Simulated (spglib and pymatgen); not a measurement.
```
Rb2CuCl4
1.0
    7.83628    -3.56815     0.00000
    7.83628     3.56815     0.00000
    0.00000     0.00000     7.14771
Rb Cu Cl
4 2 8
Direct
  0.86096   0.86096   0.50000
  0.13904   0.13904   0.50000
  0.63904   0.63904   0.00000
  0.36096   0.36096   0.00000
  0.00000   0.00000   0.00000
  0.50000   0.50000   0.50000
  0.15045   0.15045   0.00000
  0.84955   0.84955   0.00000
  0.34955   0.34955   0.50000
  0.65045   0.65045   0.50000
  0.77437   0.22563   0.22493
  0.22563   0.77437   0.77507
  0.72563   0.27437   0.72493
  0.27437   0.72563   0.27507
```

Compute the reciprocal basis b1, b2, b3 (a_i·b_j = 2π δ_ij).

rows in 1/Å:
```
 0.4009  -0.8805   0.0000
 0.4009   0.8805   0.0000
 0.0000   0.0000   0.8790
```

Zone volume 0.6206 Å⁻³.

Reduce the Γ-centred 6×6×6 Monkhorst–Pack mesh by symmetry and time reversal: how many points are left?

52 of 216.

The structure is the DFT-relaxed one (GGA, GGA+U or r2SCAN) of Materials Project entry mp-23508. Analysis: spglib and pymatgen, 0.01 Å.
